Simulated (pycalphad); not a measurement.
Computed with pycalphad from the COST 507 light-alloy database (1999), at 1 atm. These are 1990s assessments: newer ones move some temperatures and phases. Diffusion is slow at the low end, where real alloys seldom reach equilibrium.

Problem. How does the equilibrium phase assembly of Mg-1.52Al-2.54Li (at.%) change on cooling from 777 °C to 77 °C?

Solution. 
```tsv
T (°C)	phases above	phases below
635.9	liquid	hcp + liquid
612.3	hcp + liquid	hcp
243.0	hcp	ALLI + hcp
```
Changes were sought between steps of 25 K, so a narrower field can be missed.

Database names, with the compositions (at.%) that they take in these runs: ALLI: Al 50 Li 49 Mg 0.
